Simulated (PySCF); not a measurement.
Gas-phase reaction: 2 Sb2 → Sb4

Energies from PySCF, thermal terms from the rigid-rotor harmonic-oscillator model, ideal gas at 1 bar. † marks an energy on the PBE0/def2-TZVP geometry and frequencies. CCSD(T) freezes the core. All species are closed-shell singlets. Sb: scalar-relativistic def2 core potential, no spin-orbit coupling. CCSD(T) isn't extrapolated to the basis-set limit.

BLYP/def2-TZVP† gives ΔH°(298 K) = -217 kJ.

What do CCSD(T)/def2-SVP†, r2SCAN/def2-TZVP†, PBE0/def2-QZVP† give?

CCSD(T)/def2-SVP†: -206 kJ; r2SCAN/def2-TZVP†: -313 kJ; PBE0/def2-QZVP†: -324 kJ. For scale, ΔH°(298 K) is -217 kJ at this level, -323 kJ at ωB97M-V/def2-TZVP†, and runs from -352 to -184 kJ over the 17 levels computed.
